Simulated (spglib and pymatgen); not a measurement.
## LaAsO₄: one structure

Space group I4₁/amd, origin choice 1 (No. 141); a = b = 7.396 Å, c = 6.577 Å, α = β = γ = 90.00°

```json
[
 {"atom": "La", "site": "4a", "symmetry": "-4m2", "x": "0.0000", "y": "0.0000", "z": "0.0000"},
 {"atom": "As", "site": "4b", "symmetry": "-4m2", "x": "0.0000", "y": "0.0000", "z": "0.5000"},
 {"atom": "O", "site": "16h", "symmetry": ".m.", "x": "0.3227", "y": "0.0000", "z": "0.0857"}
]
```

Q: Compute the powder pattern for Ag Kα radiation (λ = 0.560885 Å).

A: Simulated powder pattern, Ag Kα, λ = 0.560885 Å (kinematic, ideal powder, no thermal factors, no anomalous dispersion; the 30 strongest lines at most, above 1 %, up to 2θ = 30°):

```json
[
 {"2θ (°)": "6.54", "d (Å)": "4.915", "I/Imax (%)": "7.9", "hkl": "(101)"},
 {"2θ (°)": "8.70", "d (Å)": "3.698", "I/Imax (%)": "100", "hkl": "(200)"},
 {"2θ (°)": "10.89", "d (Å)": "2.955", "I/Imax (%)": "1.7", "hkl": "(211)"},
 {"2θ (°)": "11.56", "d (Å)": "2.784", "I/Imax (%)": "76", "hkl": "(112)"},
 {"2θ (°)": "12.31", "d (Å)": "2.615", "I/Imax (%)": "24", "hkl": "(220)"},
 {"2θ (°)": "13.11", "d (Å)": "2.457", "I/Imax (%)": "3.1", "hkl": "(202)"},
 {"2θ (°)": "13.96", "d (Å)": "2.308", "I/Imax (%)": "7.4", "hkl": "(301)"},
 {"2θ (°)": "15.33", "d (Å)": "2.102", "I/Imax (%)": "4.7", "hkl": "(103)"},
 {"2θ (°)": "16.47", "d (Å)": "1.958", "I/Imax (%)": "6.3", "hkl": "(321)"},
 {"2θ (°)": "16.92", "d (Å)": "1.906", "I/Imax (%)": "68", "hkl": "(312)"},
 {"2θ (°)": "17.45", "d (Å)": "1.849", "I/Imax (%)": "18", "hkl": "(400)"},
 {"2θ (°)": "17.66", "d (Å)": "1.827", "I/Imax (%)": "1.7", "hkl": "(213)"},
 {"2θ (°)": "19.53", "d (Å)": "1.654", "I/Imax (%)": "17", "hkl": "(420)"},
 {"2θ (°)": "19.64", "d (Å)": "1.644", "I/Imax (%)": "3.8", "hkl": "(004)"},
 {"2θ (°)": "20.98", "d (Å)": "1.540", "I/Imax (%)": "21", "hkl": "(332)"},
 {"2θ (°)": "21.52", "d (Å)": "1.502", "I/Imax (%)": "15", "hkl": "(204)"},
 {"2θ (°)": "22.41", "d (Å)": "1.443", "I/Imax (%)": "2.7", "hkl": "(431)+(501)"},
 {"2θ (°)": "23.25", "d (Å)": "1.392", "I/Imax (%)": "15", "hkl": "(224)"},
 {"2θ (°)": "23.31", "d (Å)": "1.388", "I/Imax (%)": "1.1", "hkl": "(413)"},
 {"2θ (°)": "24.40", "d (Å)": "1.327", "I/Imax (%)": "19", "hkl": "(512)"},
 {"2θ (°)": "24.77", "d (Å)": "1.307", "I/Imax (%)": "4.6", "hkl": "(440)"},
 {"2θ (°)": "26.30", "d (Å)": "1.233", "I/Imax (%)": "6.3", "hkl": "(600)"},
 {"2θ (°)": "26.39", "d (Å)": "1.229", "I/Imax (%)": "7.7", "hkl": "(404)"},
 {"2θ (°)": "26.44", "d (Å)": "1.226", "I/Imax (%)": "1.1", "hkl": "(503)+(433)"},
 {"2θ (°)": "26.53", "d (Å)": "1.222", "I/Imax (%)": "1.2", "hkl": "(215)"},
 {"2θ (°)": "27.42", "d (Å)": "1.183", "I/Imax (%)": "15", "hkl": "(532)"},
 {"2θ (°)": "27.75", "d (Å)": "1.169", "I/Imax (%)": "7.7", "hkl": "(620)"},
 {"2θ (°)": "27.83", "d (Å)": "1.166", "I/Imax (%)": "16", "hkl": "(424)"},
 {"2θ (°)": "29.89", "d (Å)": "1.087", "I/Imax (%)": "1.1", "hkl": "(631)"}
]
```

The structure is the DFT-relaxed one (GGA, GGA+U or r2SCAN) of Materials Project entry mp-772261. (spglib and pymatgen; tolerance 0.01 Å.)
